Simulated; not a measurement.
The molecule CH+, closed-shell singlet (lowest of 2S+1 = 1, 3, 5 at CCSD(T)/def2-TZVPP on PBE0 minima; our sources give no spin for the ground state, which may be another).

The constants come from a fifth-degree fit in 1/R (seven points, main isotopes). In def2 and cc sets the state is the lowest found near the PBE0 minimum, followed along R. The singlet is held restricted.

Frozen-core correlation.

Codes used: unnamed code (Gaussian orbitals). Values without a source in brackets are computed.

Energies at CCSD(T)/aug-cc-pVTZ:

```csv
R (Å),E (hartree)
1.059908,-38.02155634
1.088400,-38.02352067
1.114612,-38.02439183
1.144244,-38.02445519
1.173876,-38.02368771
1.208067,-38.02194110
1.247956,-38.01895533
```

**Question.** With a reduced mass of 0.9297 u, find the minimum, the force constant and the constants.

**Answer.** A fifth-degree polynomial in 1/R puts the minimum at r_e = 1.1313 Å with force constant 443 N/m. Then ω_e = (1/2πc)√(k/μ) = 2845 cm⁻¹ and B_e = h/(8π²cμr_e²) = 14.17 cm⁻¹; the cubic and quartic terms give α_e = 0.49 and ω_e x_e = 57 cm⁻¹.

Doubts at one or more of the structures used: a restricted determinant that unrestricted orbitals would lower (CCSD(T)/aug-cc-pVTZ).

The program is a quantum-chemistry and plane-wave code.
